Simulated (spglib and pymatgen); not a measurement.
Simulated powder pattern, Fe Kα, λ = 1.93735 Å (kinematic, ideal powder, no thermal factors, no anomalous dispersion; the 14 strongest lines at most, above 1 %, up to 2θ = 90°):

```tsv
2θ (°)	I/Imax (%)
9.85	8.7
21.21	13
29.16	40
36.92	95
37.18	100
38.55	12
47.93	13
48.39	21
53.39	24
62.17	12
66.85	33
67.02	19
74.59	16
79.21	15
```

Pick the candidate that matches the pattern.
A) Ba5Al5Sn, P-6m2 (No. 187), a = b = 6.0778 Å, c = 11.2794 Å, α = β = 90.00°, γ = 120.00°
B) Sr3(AlSn)2, Immm (No. 71), a = 4.4921 Å, b = 4.9869 Å, c = 19.9457 Å, α = β = γ = 90.00°
C) BaSn3Pt, I4mm (No. 107), a = b = 4.9337 Å, c = 11.2168 Å, α = β = γ = 90.00°
D) Ba(AlTe2)2, P4/nbm, origin choice 1 (No. 125), a = b = 8.6874 Å, c = 6.7416 Å, α = β = γ = 90.00°

A, Ba5Al5Sn, P-6m2 (No. 187), a = b = 6.0778 Å, c = 11.2794 Å, α = β = 90.00°, γ = 120.00°

Other candidates: Ba(AlTe2)2, DFT-relaxed, Materials Project mp-28505; BaSn3Pt, DFT-relaxed, Materials Project mp-30433; Sr3(AlSn)2, DFT-relaxed, Materials Project mp-7376.

The structure is the DFT-relaxed one (GGA, GGA+U or r2SCAN) of Materials Project entry mp-570677. (spglib and pymatgen; tolerance 0.01 Å.)
